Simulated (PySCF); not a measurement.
Level of theory: ωB97X-D3(BJ)/def2-TZVP // PBE0-D3(BJ)/def2-SVP in PySCF 2.14.0. Gas-phase values, no solvent. One relaxed conformer stands for a flexible species; it need not be the lowest. Excitations are Tamm–Dancoff values on a coarser integration grid. The basis has no diffuse functions, so Rydberg states are missing or too high.

Reference species (SMILES): `[Ge]([O]C)([O]C)([Br])[O]C` (neutral, multiplicity 1).

The S1 oscillator strength is 0.012, the S1 excitation (TDA) is 6.97 eV and the T1 excitation (TDA) is 6.46 eV.

Changed species: `C[O][Ge]([O]C)([O]C)[O]C` (4 of 4 Br replaced by OCH3; the reference has 3 of 4 Br replaced by OCH3).

Q: Predict the effect on the S1 oscillator strength, S1 excitation (TDA) and T1 excitation (TDA).

A: the S1 oscillator strength is nearly the same; the S1 excitation (TDA) increases by 0.62 eV, to 7.59 eV; the T1 excitation (TDA) rises by 0.61 eV, to 7.07 eV.
